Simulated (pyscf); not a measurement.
PySCF, gas phase, ωB97X-D3(BJ)/def2-SVP geometries.

Question: PBE/def2-TZVP puts the barrier of `[F][SiH]([SiH3])[GeH3]` + `[H][H]` + `[OH2]` -> `[SiH3][SiH2][GeH3]` + `[FH]` + `[OH2]` (multi-bond step; singlet surface; F–Si, H–H, H–O broken, H–Si, F–H, H–O formed) at 35.2 kcal/mol and the reaction energy at +21.7 kcal/mol, from the separated reactants. What do r²SCAN/def2-TZVP, PBE0-D3(BJ)/def2-TZVP, ωB97M-D3(BJ)/def2-TZVP give on the same structures?

Answer: r²SCAN: ΔE‡ = 37.9 kcal/mol, ΔE = +23.9 kcal/mol; PBE0-D3(BJ): ΔE‡ = 37.3 kcal/mol, ΔE = +20.4 kcal/mol; ωB97M-D3(BJ): ΔE‡ = 41.9 kcal/mol, ΔE = +22.4 kcal/mol. PBE's barrier lies under all of them, by 2.1 to 6.7 kcal/mol. Its reaction energy lies among theirs. On the reactant side the descent ends in a complex (not fully relaxed), 6.0 kcal/mol under the separated species and 49.1 kcal/mol under the saddle at ωB97X-D3(BJ)/def2-TZVP. On the product side the descent ends in a bound adduct, 14.5 kcal/mol under the separated species and 35.0 kcal/mol under the saddle at ωB97X-D3(BJ)/def2-TZVP. One saddle was located; it need not be the lowest between these sides. Elements up to Kr have no core potential and no relativistic terms here.
